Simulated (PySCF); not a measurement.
Gas-phase reaction: SnF2 + 2 HF ⇌ SnF4 + 2 H

Method: PySCF energies plus ideal-gas RRHO corrections (1 bar). † marks an energy on the PBE0/def2-TZVP geometry and frequencies. MP2 and CCSD(T) freeze the core. Open shells (unrestricted): H (multiplicity 2); the rest are closed-shell singlets. B3LYP is the form with VWN-RPA correlation. Sn: scalar-relativistic def2 core potential, no spin-orbit coupling. MP2 isn't extrapolated to the basis-set limit. CCSD(T) isn't extrapolated to the basis-set limit.

```csv
level,"ΔH°(298 K), kJ"
B3LYP/def2-TZVP†,…
BLYP/def2-TZVP†,…
CCSD(T)/def2-SVP†,394
HF/def2-TZVP†,306
MP2/def2-SVP†,350
MP2/def2-TZVPP†,413
PBE/def2-TZVP†,416
PBE0/def2-QZVP†,420
PBE0/def2-SVP†,…
LDA/def2-TZVP†,…
```

Task: Some entries are withheld; supply them.

Result: 
- B3LYP/def2-TZVP†, ΔH°(298 K), kJ: 447
- BLYP/def2-TZVP†, ΔH°(298 K), kJ: 449
- PBE0/def2-SVP†, ΔH°(298 K), kJ: 413
- LDA/def2-TZVP†, ΔH°(298 K), kJ: 444
